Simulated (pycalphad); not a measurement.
CALPHAD calculation (pycalphad, COST 507 light-alloy database (1999)), 1 atm. The data set is of 1999 and partly superseded. Amounts are mole fractions of atoms.

Give the equilibrium state of Mg-0.6326Al-6.025Mn (wt.%) at 1225 K.

LIQUID, fraction 0.997, with 0.59 Al, 5.5 Mn wt.%; CUB_A13, fraction 0.003, with 7.0 Al, 92.9 Mn wt.%.

Give the equilibrium state of Mg-0.6326Al-6.025Mn (wt.%) at 900 K.

HCP_A3, fraction 0.972, with 0.04 Al, 1.1 Mn wt.%; CUB_A13, fraction 0.028, with 10.6 Al, 89.3 Mn wt.%.

HCP_A3 is hcp; CUB_A13 is β-Mn.
